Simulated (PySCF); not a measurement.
Gas-phase reaction: SnF4 + F2 + 2 OH = SnH2F2 + 2 F2O

Computed with PySCF and rigid-rotor harmonic-oscillator thermochemistry at 1 bar. † marks an energy on the PBE0/def2-TZVP geometry and frequencies. CCSD(T) freezes the core. Open shells (unrestricted): OH (multiplicity 2); the rest are closed-shell singlets. Spin-orbit splitting is ignored; it lowers the true energy and changes the entropy of OH. B3LYP is the form with VWN-RPA correlation. Sn: scalar-relativistic def2 core potential, no spin-orbit coupling. SnH2F2: computed as isolated molecules; such fragments, hydroxides, amides, oligomers or adducts are transient or little studied in the gas. CCSD(T) isn't extrapolated to the basis-set limit.

CCSD(T)/def2-TZVPP† gives ΔH°(298 K) = 569 kJ.

### Question
What do B3LYP/def2-TZVP†, PBE0/def2-QZVP†, r2SCAN/def2-TZVP† give?

### Answer
B3LYP/def2-TZVP†: 526 kJ; PBE0/def2-QZVP†: 543 kJ; r2SCAN/def2-TZVP†: 518 kJ. For scale, ΔH°(298 K) is 569 kJ at this level, 527 kJ at ωB97M-V/def2-TZVP†, and runs from 74 to 852 kJ over the 18 levels computed.
